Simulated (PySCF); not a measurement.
Cl2GeH, SMILES [GeH]([Cl])[Cl] (connectivity only; charge and spin as stated), charge +1, multiplicity 1. The structure is a stationary point at ωB97X-D3(BJ)/def2-TZVP. The multiplicity is an assumed one; other spin states were not compared. The isomer is the one that the SMILES or the coordinates give; other isomers of the formula were not compared.

TDDFT-PBE0/def2-SVPD (PySCF) puts the lowest singlet excitations at 4.99, 5.20, 5.72, 6.36, 6.36, 6.50 eV.

### Question
What are the lowest excitation roots from ADC(2)/aug-cc-pVDZ run with PySCF 2.14.0? (Estimate from the structure and the level; the computed values follow.)

### Answer
5.41, 5.62, 5.91, 6.88, 6.93, 6.99 eV. S1 differs by 0.42 eV (second minus first; roots are paired by order, and the bases may differ).
